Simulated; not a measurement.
# S on Fe(110): change of the work function, part 4 of 5

Wanted: Δφ(θ) for S/Fe(110), starting from the longbridge site.

Plane-wave DFT, RPBE, built-in PAW (the session's first sound run).

So far, work function, upper face (eV): step 2 (the clean slab) 4.58; step 3 (17 atoms, coverage 0.25 ML, cell 2x2) 5.03; step 4 (18 atoms, coverage 0.5 ML, cell 2x2) 4.98; step 5 (5 atoms, coverage 1 ML, cell 1x1) 4.22.

## (7) The 0.25 ML cell at another level of theory, cutoff 420 eV, functional PBE

This step: plane-wave DFT, PBE, built-in PAW.

System of this step: Fe16S (S/Fe(110)). The cell holds 17 atoms: 16 Fe and 1 S. Its edges and angles: a = 4.971 Å, b = 4.971 Å, c = 26.134 Å, α = 90.0°, β = 90.0°, γ = 70.5°. Vacuum lies along c.

The geometry is kept and the functional is PBE.

input.yaml reads:

```yaml
crystal:
  lattice:
    - [4.058792924, -2.87, 0.0]
    - [4.058792924, 2.87, 0.0]
    - [0.0, 0.0, 26.1336229622]
  atoms:
    - { symbol: Fe, position: [0.0, 0.0, 0.3443839384], spin: 2.5 }
    - { symbol: Fe, position: [0.25, 0.25, 0.4220385546], spin: 2.5 }
    - { symbol: Fe, position: [0.0, 0.0, 0.5003816532], spin: 2.5 }
    - { symbol: Fe, position: [0.2441449045, 0.2441449045, 0.5798264055], spin: 2.5 }
    - { symbol: Fe, position: [0.0, 0.5, 0.3443839384], spin: 2.5 }
    - { symbol: Fe, position: [0.25, 0.75, 0.4220385546], spin: 2.5 }
    - { symbol: Fe, position: [0.0, 0.5, 0.5009947018], spin: 2.5 }
    - { symbol: Fe, position: [0.26787023, 0.73212977, 0.5767693212], spin: 2.5 }
    - { symbol: Fe, position: [0.5, 0.0, 0.3443839384], spin: 2.5 }
    - { symbol: Fe, position: [0.75, 0.25, 0.4220385546], spin: 2.5 }
    - { symbol: Fe, position: [0.5, 0.0, 0.5009947018], spin: 2.5 }
    - { symbol: Fe, position: [0.73212977, 0.26787023, 0.5767693212], spin: 2.5 }
    - { symbol: Fe, position: [0.5, 0.5, 0.3443839384], spin: 2.5 }
    - { symbol: Fe, position: [0.75, 0.75, 0.4220385546], spin: 2.5 }
    - { symbol: Fe, position: [0.5, 0.5, 0.4998544975], spin: 2.5 }
    - { symbol: Fe, position: [0.7558550955, 0.7558550955, 0.5798264055], spin: 2.5 }
    - { symbol: S, position: [0.0, 0.0, 0.6371654159] }
magnetization:
  spin_polarized: true
kpoints:
  mp_grid: { grid: [7, 7, 1] }
hamiltonian:
  xc: pbe
scf:
  occupations: { method: fermi_dirac, width: 0.1 }
  convergence: { dr2_threshold: 1.0e-08 }
efield:
  axis: 3
  dipole_correction: true
  ramp_position: 0.97
  ramp_width: 0.06
output:
  write_potential: true
  write_density: true
  volumetric_format: npy
```

Started as:

```sh
dft run input.yaml --threads 4 --pin off --max-ram 12288MiB --backend cpu --events-out ev --progress --plain --runs-dir out
```

Numbers of over 12 decimals in the logs are rounded to 6 here.

The program printed:

```text
[...]
Crystal: 17 atoms, lattice volume = 608.847 Å³
Basis set: ecut = 420 eV, 11979 PW (Γ)
Bands: 182, of which v1, the nominal top of the filled ones, is band 131 counted from 1 (130 counted from 0)
Symmetry: 4 space group operations
k-points: 16 of 49
[...]
Starting moments: Σ|m| = 40 μB on 16 of 17 sites
[...]
SCF iter   1: F=—  HF=-72582.748739 eV  |F-HF|=—  |Δ(HF+E_count)|=         —  Δρ=4.31e-2 (↑2.05e-2 ↓4.31e-2)  dr2=3.47e1  dr2_m=3.00e0  M=38.877 μB ∫|m|=39.467 μB  β_m=1.00  ethr=3.10e-3  p=-0.000 e·Å  D=-1.29e-6 V/Å  ΔV_dip=0.00 eV  dr2_dipole=1.12e-3  V_vac-E_F(+/−)=7.50/7.50 eV  ⟨swp⟩=9.7  Hψ=30182  notcnv=0  defer=376
[...]
SCF iter  16: F=-72585.574889 eV  HF=-72585.574889 eV  |F-HF|=1.76e-9  |Δ(HF+E_count)|=  7.71e-10  Δρ=2.51e-7 (↑2.05e-7 ↓2.51e-7)  dr2=1.49e-9  dr2_m=3.52e-11  M=39.718 μB ∫|m|=41.537 μB  ethr=1.00e-12  p=-0.049 e·Å  D=-1.47e-2 V/Å  ΔV_dip=0.38 eV  dr2_dipole=2.04e-11  V_vac-E_F(+/−)=5.13/4.74 eV  ⟨swp⟩=13.7  Hψ=29607  notcnv=0
SCF 1 converged in 16 iterations: F = -72585.574889 eV  dr2 = 1.49e-9
[...]
SCF converged after 16 iterations
Magnetization: 39.7175 μB (150.8588 up, 111.1412 down)
Absolute magnetization: 41.5374 μB (∫|ρ↑−ρ↓|, with the PAW one-centre terms)
[...]
Per-site moments (μB) at R_I (Å): [(2.672510, 1.025266), (2.445107, 1.025266), (2.482532, 1.025287), (2.621798, 1.018412), (2.657615, 1.025266), (2.456033, 1.025266), (2.451145, 1.025287), (2.195349, 0.908941), (2.657615, 1.025266), (2.456033, 1.025266), (2.451145, 1.025287), (2.195349, 0.908941), (2.650769, 1.025266), (2.445107, 1.025266), (2.307677, 0.994776), (2.621798, 1.018412), (-0.00251641, 0.908941)]
Free energy (F): -72585.574889 eV
[...]
Internal energy: -72585.017326 eV  (E = F + TS)
E sigma→0 (E₀):  -72585.296108 eV
Entropy (-TS):   -0.557563 eV (-32.798 meV/atom)
Fermi energy:    2.546133 eV
Dipole field:    D = -0.014703 V/Å  (p = -0.049471 e·Å, saw-weighted, corrected)
Work function:   Φ+ = 5.1263 eV   Φ− = 4.7420 eV
[...]
--- Band table (eV; the first three rows and the last of 32) ---
  k-point 0 ↑: bands = [... 127 lower, 1.4220, 1.4354, 1.4441, 1.4610, 1.4712, 1.5520, 1.6189, 1.6466, ... 47 higher]
  k-point 1 ↑: bands = [... 127 lower, 1.4020, 1.4176, 1.4443, 1.4551, 1.4619, 1.5043, 1.5441, 1.5752, ... 47 higher]
  k-point 2 ↑: bands = [... 127 lower, 1.3619, 1.3711, 1.3995, 1.4127, 1.4540, 1.4634, 1.4838, 1.5369, ... 47 higher]
  k-point 15 ↓: bands = [... 127 lower, 3.5963, 3.6028, 3.6845, 3.7260, 3.7437, 3.7606, 3.9152, 3.9975, ... 47 higher]
```

Wall time 4.9 min (4 threads of Arm Neoverse V1, shared host); peak memory 4.7 GiB; 19 min of CPU time.

This step gave:

| Item | Value |
| --- | --- |
| energy at zero smearing | -72585.2961 eV |
| total moment | 39.72 μB |
| work function, upper face | 5.126 eV |
| work function, lower face | 4.742 eV |
| dipole along the normal | -0.04947 e·Å |
| step between the vacuum levels | 0.3843 eV |

Site moment by atom:

```csv
atom,site moment (μB)
Fe1,2.67
Fe2,2.45
Fe3,2.48
Fe4,2.62
Fe5,2.66
Fe6,2.46
Fe7,2.45
Fe8,2.20
Fe9,2.66
Fe10,2.46
Fe11,2.45
Fe12,2.20
Fe13,2.65
Fe14,2.45
Fe15,2.31
Fe16,2.62
S17,0.00
```

The work function comes to 5.13 eV, +0.10 eV from the first level.

## (8) The 0.25 ML cell at another level of theory, cutoff 500 eV, functional r2SCAN

This step: plane-wave DFT, r2SCAN, built-in PAW.

The geometry is kept and the functional is r2SCAN; other changes against the main runs: cutoff 420 → 500.

input.yaml: that of step 7 with these lines changed.

```diff
@@ -28,3 +28,3 @@
 hamiltonian:
-  xc: pbe
+  xc: r2scan
 scf:
```

The program printed:

```text
[...]
Crystal: 17 atoms, lattice volume = 608.847 Å³
Basis set: ecut = 500 eV, 15427 PW (Γ), exchange–correlation on 160×160×768 points (64 copies of the dense FFT grid, shifted against one another)
Bands: 182, of which v1, the nominal top of the filled ones, is band 131 counted from 1 (130 counted from 0)
Symmetry: 4 space group operations
k-points: 16 of 49
[...]
Starting moments: Σ|m| = 40 μB on 16 of 17 sites
[...]
SCF iter   1: F=—  HF=-72667.757247 eV  |F-HF|=—  |Δ(HF+E_count)|=         —  Δρ=5.11e-2 (↑1.52e-2 ↓5.11e-2)  dr2=3.21e1  dr2_τ=1.30e-1  dr2_m=5.10e0  M=41.472 μB ∫|m|=42.391 μB  β_m=1.00  ethr=3.10e-3  p=-0.000 e·Å  D=-7.15e-8 V/Å  ΔV_dip=0.00 eV  dr2_dipole=8.09e-3  V_vac-E_F(+/−)=7.69/7.69 eV  ⟨swp⟩=9.6  Hψ=30664  notcnv=0  defer=376
[...]
SCF iter  26: F=-72675.953444 eV  HF=-72675.953444 eV  |F-HF|=6.87e-9  |Δ(HF+E_count)|=  3.35e-10  Δρ=5.83e-7 (↑1.95e-7 ↓5.83e-7)  dr2=7.66e-9  dr2_τ=1.90e-11  dr2_m=2.40e-10  M=44.137 μB ∫|m|=48.665 μB  ethr=1.00e-12  p=-0.050 e·Å  D=-1.50e-2 V/Å  ΔV_dip=0.39 eV  dr2_dipole=4.80e-11  V_vac-E_F(+/−)=5.25/4.86 eV  ⟨swp⟩=6.3  Hψ=18008  notcnv=0
SCF 1 converged in 26 iterations: F = -72675.953444 eV  dr2 = 7.66e-9
[...]
this state was not tested for a lower state beside it, because the mixer in use, unlike msr1, does not test its closes by its own steps (another_mixer; see scf.mixing.algorithm and scf.lower_state_search)
SCF converged after 26 iterations
an eigenvalue changed by more than its tolerance at an iteration that met the thresholds in force, so the SCF went on 2 times, its first undamped step at iteration 23: the last check found none over its tolerance
Magnetization: 44.1366 μB (153.0683 up, 108.9317 down)
Absolute magnetization: 48.6741 μB (∫|ρ↑−ρ↓|, with the PAW one-centre terms)
[...]
Per-site moments (μB) at R_I (Å): [(2.971262, 1.025266), (2.802052, 1.025266), (2.827785, 1.025287), (3.006188, 1.018412), (2.969472, 1.025266), (2.811524, 1.025266), (2.848838, 1.025287), (2.701962, 0.908941), (2.969472, 1.025266), (2.811524, 1.025266), (2.848838, 1.025287), (2.701962, 0.908941), (2.959287, 1.025266), (2.802052, 1.025266), (2.687026, 0.994776), (3.006188, 1.018412), (0.036476, 0.908941)]
Free energy (F): -72675.953444 eV
[...]
Internal energy: -72675.470365 eV  (E = F + TS)
E sigma→0 (E₀):  -72675.711904 eV
Entropy (-TS):   -0.483079 eV (-28.416 meV/atom)
Fermi energy:    2.490879 eV
Dipole field:    D = -0.014986 V/Å  (p = -0.050424 e·Å, saw-weighted, corrected)
Work function:   Φ+ = 5.2519 eV   Φ− = 4.8603 eV
[...]
--- Band table (eV; the first three rows and the last of 32) ---
  k-point 0 ↑: bands = [... 127 lower, 0.5266, 0.5458, 0.5477, 0.5870, 0.5873, 0.6580, 0.7879, 0.8416, ... 47 higher]
  k-point 1 ↑: bands = [... 127 lower, 0.5058, 0.5333, 0.5550, 0.5765, 0.5932, 0.6523, 0.6762, 0.7036, ... 47 higher]
  k-point 2 ↑: bands = [... 127 lower, 0.4769, 0.4922, 0.5336, 0.5556, 0.5663, 0.5811, 0.6122, 0.6584, ... 47 higher]
  k-point 15 ↓: bands = [... 127 lower, 3.9485, 4.0811, 4.1936, 4.2047, 4.2395, 4.2891, 4.3878, 4.5559, ... 47 higher]
```

The job ended after 14 min (4 threads; peak memory 6.7 GiB).

This step gave:

* energy at zero smearing: -72675.7119 eV
* total moment: 44.14 μB
* work function, upper face: 5.252 eV
* work function, lower face: 4.860 eV
* dipole along the normal: -0.05042 e·Å
* step between the vacuum levels: 0.3916 eV

Site moment by atom:

| atom | site moment (μB) |
| --- | --- |
| Fe1 | 2.97 |
| Fe2 | 2.80 |
| Fe3 | 2.83 |
| Fe4 | 3.01 |
| Fe5 | 2.97 |
| Fe6 | 2.81 |
| Fe7 | 2.85 |
| Fe8 | 2.70 |
| Fe9 | 2.97 |
| Fe10 | 2.81 |
| Fe11 | 2.85 |
| Fe12 | 2.70 |
| Fe13 | 2.96 |
| Fe14 | 2.80 |
| Fe15 | 2.69 |
| Fe16 | 3.01 |
| S17 | 0.04 |

The work function comes to 5.25 eV, +0.23 eV from the first level.

## (9) The 0.25 ML cell at another level of theory, cutoff 1320 eV, functional PBE

This step: plane-wave DFT, PBE, JTH PAW.

The geometry is kept and the functional is PBE; other changes against the main runs: JTH PAW files and cutoff 420 → 1320.

input.yaml: that of step 8 with these lines changed.

```diff
@@ -28,3 +28,4 @@
 hamiltonian:
-  xc: r2scan
+  xc: pbe
+  pseudopotentials: { kind: paw, source: jth }
 scf:
```

The program printed:

```text
[...]
k-point 1 ↑: bands = [... 127 lower, 1.8961, 1.9115, 1.9381, 1.9494, 1.9553, 1.9975, 2.0365, 2.0670, ... 47 higher]
  k-point 2 ↑: bands = [... 127 lower, 1.8537, 1.8643, 1.8915, 1.9063, 1.9472, 1.9560, 1.9763, 2.0285, ... 47 higher]
  k-point 15 ↓: bands = [... 127 lower, 4.0961, 4.1025, 4.1854, 4.2273, 4.2441, 4.2611, 4.4148, 4.4968, ... 47 higher]
[key lines of the parts left out:]
SCF converged after 14 iterations
Magnetization: 39.8114 μB (150.9057 up, 111.0943 down)
Free energy (F): -72578.319908 eV
Fermi energy:    3.039797 eV
Dipole field:    D = -0.014578 V/Å  (p = -0.049050 e·Å, saw-weighted, corrected)
Work function:   Φ+ = 5.1303 eV   Φ− = 4.7494 eV
```

The job ended after 22 min (4 threads; peak memory 9.9 GiB; 84 min of CPU time).

The work function comes to 5.13 eV, +0.11 eV from the first level.

## (10) The 0.25 ML cell at another level of theory, cutoff 420 eV, functional revpbe

This step: plane-wave DFT, revPBE, built-in PAW.

The geometry is kept and the functional is revPBE.

input.yaml: that of step 9 with these lines changed.

```diff
@@ -28,4 +28,3 @@
 hamiltonian:
-  xc: pbe
-  pseudopotentials: { kind: paw, source: jth }
+  xc: revpbe
 scf:
```

The program printed:

```text
[...]
Crystal: 17 atoms, lattice volume = 608.847 Å³
Basis set: ecut = 420 eV, 11979 PW (Γ)
Bands: 182, of which v1, the nominal top of the filled ones, is band 131 counted from 1 (130 counted from 0)
Symmetry: 4 space group operations
k-points: 16 of 49
[...]
k-point 1 ↑: bands = [... 127 lower, 1.4829, 1.5008, 1.5263, 1.5396, 1.5470, 1.5883, 1.6282, 1.6571, ... 47 higher]
  k-point 2 ↑: bands = [... 127 lower, 1.4417, 1.4534, 1.4811, 1.4969, 1.5381, 1.5453, 1.5641, 1.6180, ... 47 higher]
  k-point 15 ↓: bands = [... 127 lower, 3.7391, 3.7447, 3.8442, 3.8888, 3.8959, 3.9147, 4.0732, 4.1583, ... 47 higher]
[key lines of the parts left out:]
SCF converged after 16 iterations
Magnetization: 40.1434 μB (151.0717 up, 110.9283 down)
Free energy (F): -72643.320167 eV
Fermi energy:    2.660164 eV
Dipole field:    D = -0.016532 V/Å  (p = -0.055625 e·Å, saw-weighted, corrected)
Work function:   Φ+ = 5.0266 eV   Φ− = 4.5945 eV
```

Elapsed: 5 min, on 4 threads; peak memory 4.7 GiB; 19 min of CPU time.

The work function comes to 5.03 eV, +0.00 eV from the first level.

## (11) Comparing the runs

Times are for 4 threads of Arm Neoverse V1, shared host. The runs compared:

```
no.  functional  work function, upper face (eV)  dipole along the normal (e·Å)     time  memory (GiB)
  1         pbe                           5.126                       -0.04947  4.9 min           4.7
  2      r2scan                           5.252                       -0.05042   14 min           6.7
  3         pbe                           5.130                       -0.04905   22 min           9.9
  4      revpbe                           5.027                       -0.05562    5 min           4.7
```

(Continued in part 5 of 5.)

[Logs are printed without paths, hosts, clocks, repeated set-up lines and the standing remarks that a program may print on its own settings, such as how far it seeks lower states.]

[Hosts, paths, dates, database ids (printed as entryN), source tags and the programs' standing remarks are cut or masked in the printed files.]

[Maps of the electrostatic potential energy from the program leave out the sawtooth potential of an applied field or a dipole correction, so their vacuum need not be flat; planar profiles and work functions include it.]
